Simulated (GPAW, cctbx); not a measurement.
## How far are the atoms of ZnHg3Te4 from free atoms?

Question: by how much does bonding change the structure factors of ZnHg3Te4?

The cell is our own: ordered zincblende alloy in the eight-atom cube, 3 of 4 Zn sites given to Hg. All numbers below are calculated.

## 1. Find the equilibrium geometry

The density hangs on the geometry, so cell and atoms are relaxed first, with the symmetry held. The cutoff is set higher than for the density because stress converges slowly with plane waves.

Settings: GPAW 26.7.0, PBE, 650 eV, 3×3×3 k-points, Fermi–Dirac width 0.02 eV, BFGS to 0.02 eV/Å.

```text
cell
1.0
     6.542500000    0.000000000    0.000000000
     0.000000000    6.542500000    0.000000000
     0.000000000    0.000000000    6.542500000
Hg Te Zn
3 4 1
Direct
0.000000000 0.000000000 0.500000000
0.000000000 0.500000000 0.000000000
0.500000000 0.000000000 0.000000000
0.250000000 0.250000000 0.750000000
0.250000000 0.750000000 0.250000000
0.750000000 0.250000000 0.250000000
0.750000000 0.750000000 0.750000000
0.500000000 0.500000000 0.500000000
```

```console
$ OMP_NUM_THREADS=1 mpirun -n 4 gpaw python run.py > gpaw.log
```

```text
BFGS:    0      -18.594324        0.747835
BFGS:    1      -18.625198        0.692057
BFGS:    2      -18.791498        0.092699
BFGS:    3      -18.794238        0.053651
BFGS:    4      -18.794387        0.051842
BFGS:    5      -18.794800        0.040875
BFGS:    6      -18.795274        0.023772
BFGS:    7      -18.795598        0.014534
cell  6.5324 6.5324 6.5324  90.00 90.00 90.00
volume 278.751 A^3, largest force 0.008 eV/A, largest stress 0.02 GPa
```

After 7 steps the volume has changed by -0.5 % and the energy by -0.201 eV; the largest stress left is 0.02 GPa. It took 5.1 min on 4 cores of Arm Neoverse N1 (shared host), peak memory 1.6 GiB.

Relaxed structure: P-43m (no. 215), a = 6.5324 Å, b = 6.5324 Å, c = 6.5324 Å, α = 90.00°, β = 90.00°, γ = 90.00°.

| atom | mult. | x | y | z |
| --- | --- | --- | --- | --- |
| Hg1 | 3 | 0 | 0 | 1/2 |
| Te1 | 4 | 0.2616 | 0.2616 | 0.7384 |
| Zn1 | 1 | 1/2 | 1/2 | 1/2 |

## 2. Density and charge transfer

X-rays see the whole electron density, so the PAW density is rebuilt with its core regions. Subtracting spherical free atoms from the same code cancels the cores and leaves the deformation density Δρ, the part due to bonding.

Settings: PBE, 600 eV, 4×4×4 k-points, Fermi–Dirac width 0.02 eV; primitive cell of 8 atoms.

```console
$ OMP_NUM_THREADS=1 mpirun -n 4 gpaw python run.py > gpaw.log
```

```text
|iter:   1|       0s |  -19.229116 | +0.39 |       |
|iter:   2|      15s |  -19.145114 | -0.71 | -1.40 |
|iter:   3|      28s |  -18.763558 | -0.82 | -1.45 |
...
|iter:  12|      97s |  -18.829249c| -6.63 | -5.49c|
|iter:  13|     103s |  -18.829249c| -7.20 | -6.02c|
|iter:  14|     108s |  -18.829249c| -7.78c| -6.40c|
```

```text
grid (80, 80, 80)  electrons 478.000  moved by bonding 1.432 e
deformation density beyond 0.5 A of the nuclei: max 0.115, min -0.061 e/A^3
atom        x       y       z   Voronoi charge  moment
Hg1    0.0000  0.0000  0.5000      0.178       0.00
Hg2    0.0000  0.5000  0.0000      0.178       0.00
Hg3    0.5000  0.0000  0.0000      0.178       0.00
Te4    0.2616  0.2616  0.7384     -0.167       0.00
Te5    0.2616  0.7384  0.2616     -0.167       0.00
Te6    0.7384  0.2616  0.2616     -0.167       0.00
Te7    0.7384  0.7384  0.7384     -0.167       0.00
Zn8    0.5000  0.5000  0.5000      0.133       0.00
mean inner potential of superposed free atoms 14.117 V
total magnetic moment 0.000 muB
```

Deformation density in a plane through the shortest contact of the Te atom at the origin, in 0.01 e/Å³ (clipped at ±99); x from -1.6 to 4.3 Å, y from 2.4 down to -2.4 Å:

```text
  3   .   .  -1  -4  -1   0   0   0   0   0   0   0   0   0   0
 -3   0  -1  -5  -1   0   0   0   0   0   0   0   0   0   0   0
 -3  -4  -2   2   3   2   0   0   0  -1  -1  -1   0   0   0   0
  0   2   5   6   4   1   0   1   0  -1  -2  -2  -1   0   0   0
  0   2   3   3   0  -1   0   2   1  -2  -5  -5  -5  -2  -1   0
  0   0   0  -2   .  -2   1   6   4  -4  -3   .  -4  -5  -2  -1
 -1  -1  -1   .   .   .   1   8   5  -5   .   .   .  -5  -2  -1
  0  -1  -1  -2   .  -1   1   6   4  -4  -4   .  -5  -4  -1  -1
  0   0   0  -1  -1  -2   0   2   2  -2  -5  -4  -2   2   1   0
  0   1   1   0  -1  -1  -1   0   0   0   1   4   7   6   3   1
  0   0   0   0   0  -1  -1   0   0   0   2   5   7   5   1   0
  0   0   0   0   0   0   0   0   0   0   0   1  -1  -2  -2   0
  0   0   0   0   0   0   0   0   0  -1  -1  -1  -1   .   .  -1
```

Atoms in or within 0.15 Å of the plane: Te (0.0, 0.0), Zn (2.7, 0.0) Å. Dots mark points within about 0.45 Å of a nucleus; large values next to them are atomic features.

Te gains most (-0.17 e) and Hg loses most (+0.18 e); Te is the most electronegative element, but the order of the others doesn't follow electronegativity. Such charges fall far short of formal ones, since overlapping free atoms already put density on their neighbours. Along the shortest contact from the Te atom at the map's origin, Te–Zn at 2.70 Å, Δρ is +0.08 e/Å³ at the midpoint: a modest build-up. At the midpoints of other shortest contacts it is +0.05 (Hg–Te, 2.88 Å) e/Å³. Point values carry grid noise of about 0.01 e/Å³. The run needed 14 iterations, 2.4 min.

## 3. From the density to structure factors

The Fourier components of Δρ, added to those of the free atoms, give the static X-ray structure factors; the Mott–Bethe relation turns them into the Fourier components V of the potential that fast electrons feel.

```text
static structure factors of the conventional cell: F in electrons, V (Mott-Bethe) in volts
   h  k  l      d  |F| table  |F| free   |F| DFT   change   |V| free  |V| DFT  change %
   0  1  0  6.5324    34.474    34.434    34.377   -0.057     0.331    0.371     12.1
   0  1  1  4.6191    46.818    46.771    46.746   -0.025     0.748    0.757      1.2
   1  1  1  3.7715   307.706   307.725   307.707   -0.018     7.628    7.615     -0.2
   0  2  0  3.2662    65.140    64.971    64.433   -0.538     0.137    0.042    -69.0
   0  2  1  2.9214    57.594    57.627    57.627   -0.000     1.026    1.026      0.0
   1  2  1  2.6668    51.409    51.459    51.447   -0.012     0.935    0.936      0.1
   0  2  2  2.3096   382.864   382.809   382.454   -0.354     7.967    7.998      0.4
   1  2  2  2.1775    31.270    31.346    31.405    0.059     0.326    0.321     -1.5
   0  3  0  2.1775    76.883    76.986    76.986    0.000     1.402    1.402     -0.0
   0  3  1  2.0657    44.326    44.412    44.469    0.057     0.621    0.617     -0.6
   1  3  1  1.9696   260.494   260.303   259.960   -0.343     4.927    4.949      0.5
   2  2  2  1.8857    63.653    63.283    63.438    0.155     0.306    0.298     -2.5
   0  3  2  1.8118     8.510     8.573     8.644    0.071     0.165    0.169      2.3
   1  3  2  1.7459    43.048    43.107    43.149    0.042     0.623    0.622     -0.2
```

The largest X-ray change is -0.54 e on 020, 0.8 % of |F|. For electrons V goes as (Z − F)/g², so a change of F counts against Z − F, which is small at low angle and wherever the atoms' terms cancel: |V| of 020 moves by -69.0 % (0.14 to 0.04 V) against -0.8 % in |F|. These compare absolute values; so weak a component may also change sign. The tabulated Hartree–Fock atoms differ from the free DFT atoms by up to 0.37 e, so the choice of reference atom matters too.

## 4. Answer

Bonding moves 1.43 e in the primitive cell of ZnHg3Te4 and changes the structure factors of the conventional cell in the table above by at most 0.54 e (020, 0.8 %), and among reflections above 2 % of the strongest by up to 0.8 % (032). The shortest bond, Te–Zn, has Δρ = +0.08 e/Å³ at its midpoint. Limits: static density, frozen cores, no spin–orbit coupling.

[Outputs are excerpts: Python notices, other lines and further rows are left out; steps that failed or that the build refused (PBEsol, TPSS) are not shown.]

[Logs are printed without paths, hosts, clocks, repeated set-up lines and the standing remarks that a program may print on its own settings, such as how far it seeks lower states.]
